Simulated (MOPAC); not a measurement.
Input for MOPAC: PM6 on MgS-, 2S+1 = 2, a spin state set in the input, which need not be the lowest, a point of a bond scan (R = 2.054 Å). Charge -1.

```
PM6 1SCF PRECISE CHARGE=-1 UHF MS=0.5 THREADS=1
MgS

Mg     0.00000000 1     0.00000000 1     0.00000000 1
S      0.00000000 1     0.00000000 1     2.05397100 1
```

Output:

```
*******************************************************************************
 **                                                                           **
 **                              MOPAC v23.2.5                                **
 **                                                                           **
 *******************************************************************************
 ** MOPAC's Digital Object Identifier: https://doi.org/10.5281/zenodo.6511958 **
 **                                                                           **
 ** Please cite the open-source release paper for use of this MOPAC version:  **
 ** J. E. Moussa and J. J. P. Stewart (2026)                                  **
 ** MOPAC: An open-source semiempirical molecular orbital program             **
 ** J. Open Source Softw., 11(119), 8025, https://doi.org/10.21105/joss.08025 **
 *******************************************************************************

                              PM6 CALCULATION RESULTS

 *******************************************************************************
 *  PM6        - The PM6 Hamiltonian to be used
 *  UHF        - UNRESTRICTED HARTREE-FOCK CALCULATION
 *
 *
 *
 *                 CHARGE ON SYSTEM = -1
 *
 *
 *
 *  MS=        - IN MECI, MAGNETIC COMPONENT OF SPIN =  0.5
 *  PRECISE    - TIGHTER CRITERIA TO BE USED
 *  1SCF       - DO 1 SCF AND THEN STOP
 *  THREADS=1  - MULTI-THREADING NOT USED
 *  T=         - A TIME OF 172800.0 SECONDS REQUESTED
 *  DUMP=N     - RESTART FILE WRITTEN EVERY 7200.0 SECONDS REQUESTED
 *******************************************************************************
PM6 1SCF PRECISE CHARGE=-1 UHF MS=0.5 THREADS=1
 MgS

   ATOM   CHEMICAL          X               Y               Z
  NUMBER   SYMBOL      (ANGSTROMS)     (ANGSTROMS)     (ANGSTROMS)

     1      Mg          0.00000000  *   0.00000000  *   0.00000000  *
     2       S          0.00000000  *   0.00000000  *   2.05397100  *



          CARTESIAN COORDINATES

    NO.       ATOM           X           Y           Z

     1        Mg          0.0000      0.0000      0.0000
     2         S          0.0000      0.0000      2.0540

 General Reference for PM6:
 "Optimization of Parameters for Semiempirical Methods V: Modification of NDDO Approximations
 and Application to 70 Elements", J. J. P. Stewart, J. Mol. Mod., 13, 1173-1213 (2007)
 URL: https://link.springer.com/article/10.1007/s00894-007-0233-4

           Empirical Formula: Mg S  =     2 atoms



      MOLECULAR POINT GROUP   :   C*v


          UHF CALCULATION, NO. OF ALPHA ELECTRONS =    5
                           NO. OF BETA  ELECTRONS =    4

 -------------------------------------------------------------------------------
 PM6 1SCF PRECISE CHARGE=-1 UHF MS=0.5 THREADS=1
 MgS



     1SCF WAS SPECIFIED, SO BFGS WAS NOT USED
     SCF FIELD WAS ACHIEVED


                              PM6 CALCULATION
                                                       MOPAC v23.2.5 Linux




          FINAL HEAT OF FORMATION =         -5.81113 KCAL/MOL =     -24.31378 KJ/MOL


          COSMO AREA              =         81.46 SQUARE ANGSTROMS
          COSMO VOLUME            =         64.94 CUBIC ANGSTROMS

          IONIZATION POTENTIAL    =          1.914774 EV
          ALPHA SOMO LUMO (EV)    =         -1.915  5.361
          BETA  SOMO LUMO (EV)    =         -3.201  3.078
          NO. OF ALPHA ELECTRONS  =          5
          NO. OF BETA  ELECTRONS  =          4
          MOLECULAR WEIGHT        =         56.3650         POINT GROUP:  C*v

          MOLECULAR DIMENSIONS (Angstroms)

            Atom       Atom       Distance
            S     2   Mg     1     2.05397
            S     2   Mg     1     0.00000
           Mg     1    S     2     0.00000


          SCF CALCULATIONS        =          1





   ATOM   CHEMICAL          X               Y               Z
  NUMBER   SYMBOL      (ANGSTROMS)     (ANGSTROMS)     (ANGSTROMS)

     1      Mg          0.00000000  *   0.00000000  *   0.00000000  *
     2       S          0.00000000  *   0.00000000  *   2.05397100  *

                             CARTESIAN COORDINATES

   1   Mg        0.000000000     0.000000000     0.000000000
   2    S        0.000000000     0.000000000     2.053971000


           Empirical Formula: Mg S  =     2 atoms



      MOLECULAR POINT GROUP   :   C*v


          ALPHA EIGENVALUES
 -23.61146  -6.83357  -3.29775  -3.29775  -1.91477   5.36073   6.83204   6.83204
   7.83575   7.99449   7.99449   8.09004   8.09004


           BETA EIGENVALUES
 -22.52425  -5.62367  -3.20125  -3.20125   3.07824   5.89286   6.06981   6.06981
   7.93484   7.99750   7.99750   8.09853   8.09853


              NET ATOMIC CHARGES AND DIPOLE CONTRIBUTIONS

  ATOM NO.   TYPE          CHARGE      No. of ELECS.   s-Pop       p-Pop       d-Pop
    1         Mg          -0.035613        2.0356     1.40899     0.62662
    2          S          -0.964387        6.9644     1.96857     4.98167     0.01415
 DIPOLE           X         Y         Z       TOTAL
 POINT-CHG.     0.000     0.000    -3.903     3.903
 HYBRID         0.000    -0.000     1.380     1.380
 SUM            0.000    -0.000    -2.523     2.523


          ATOMIC ORBITAL ELECTRON POPULATIONS

     Atom    s        px        py        pz      x^2-y^2     xz        z^2       yz        xy
    1 Mg   1.40899   0.02245   0.02245   0.58172
    2  S   1.96857   1.97719   1.97719   1.02730   0.00000   0.00036   0.01343   0.00036   0.00000


                    (SZ)    =    0.500000
                    (S**2)  =    0.751331


          ATOMIC ORBITAL SPIN POPULATIONS

    Atom   Total    s     px     py     pz   x^2-y^2  xz     z^2    yz     xy
         Atomic
    1 Mg  0.7800  0.240 -0.004 -0.004  0.549
    2  S  0.2200  0.000  0.005  0.005  0.208 -0.000 -0.000  0.003 -0.000  0.000

 **********************
 *                    *
 * JOB ENDED NORMALLY *
 *                    *
 **********************




 == MOPAC DONE ==
```

The run finished.

Cost: about 0.04 core-seconds (a rough figure).
